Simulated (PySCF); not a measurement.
Gas-phase reaction: C2F6 + 2 CF = 2 C2F4

Computed with PySCF (xtb for GFN2) and rigid-rotor harmonic-oscillator thermochemistry at 1 bar. † marks an energy on the PBE0/def2-TZVP geometry and frequencies; other levels use their own. CCSD(T) freezes the core. 6-31G* has spherical d functions here. Open shells (unrestricted): CF (multiplicity 2, electronic degeneracy 4); the rest are closed-shell singlets. GFN2 has no spin-polarisation term. Spin-orbit splitting is ignored; it lowers the true energy and changes the entropy of CF. B3LYP is the form with VWN-RPA correlation. CCSD(T) isn't extrapolated to the basis-set limit. The harmonic model lacks anharmonicity and excited electronic states, which grow with temperature; levels with a mode under 35 cm⁻¹ are left out. Internal rotation in C2F6 is treated as a harmonic vibration of one conformer, which makes the entropy rough.

ΔH° and ΔS° at 298 K: B3LYP/def2-TZVP† -504 kJ, -161 J/K; CCSD(T)/def2-SVP† -456 kJ, -161 J/K; GFN2-xTB -892 kJ, -161 J/K; HF/6-31G* -261 kJ, -163 J/K; PBE0/def2-QZVP† -529 kJ, -161 J/K; r2SCAN/def2-TZVP† -508 kJ, -161 J/K.

With the heat capacities included, give log10 K (1 bar) at 500, 600, 1000, 1400, 1600 K from B3LYP/def2-TZVP†, CCSD(T)/def2-SVP†, GFN2-xTB, HF/6-31G*, PBE0/def2-QZVP†, r2SCAN/def2-TZVP†.


```json
[
 {"T (K)": "500", "B3LYP/def2-TZVP†": "44.2", "CCSD(T)/def2-SVP†": "39.2", "GFN2-xTB": "84.8", "HF/6-31G*": "18.7", "PBE0/def2-QZVP†": "46.9", "r2SCAN/def2-TZVP†": "44.6"},
 {"T (K)": "600", "B3LYP/def2-TZVP†": "35.4", "CCSD(T)/def2-SVP†": "31.2", "GFN2-xTB": "69.2", "HF/6-31G*": "14.2", "PBE0/def2-QZVP†": "37.6", "r2SCAN/def2-TZVP†": "35.8"},
 {"T (K)": "1000", "B3LYP/def2-TZVP†": "17.9", "CCSD(T)/def2-SVP†": "15.3", "GFN2-xTB": "38.2", "HF/6-31G*": "5.0", "PBE0/def2-QZVP†": "19.2", "r2SCAN/def2-TZVP†": "18.1"},
 {"T (K)": "1400", "B3LYP/def2-TZVP†": "10.3", "CCSD(T)/def2-SVP†": "8.5", "GFN2-xTB": "24.9", "HF/6-31G*": "1.2", "PBE0/def2-QZVP†": "11.3", "r2SCAN/def2-TZVP†": "10.5"},
 {"T (K)": "1600", "B3LYP/def2-TZVP†": "8.0", "CCSD(T)/def2-SVP†": "6.4", "GFN2-xTB": "20.7", "HF/6-31G*": "-0.1", "PBE0/def2-QZVP†": "8.8", "r2SCAN/def2-TZVP†": "8.1"}
]
```
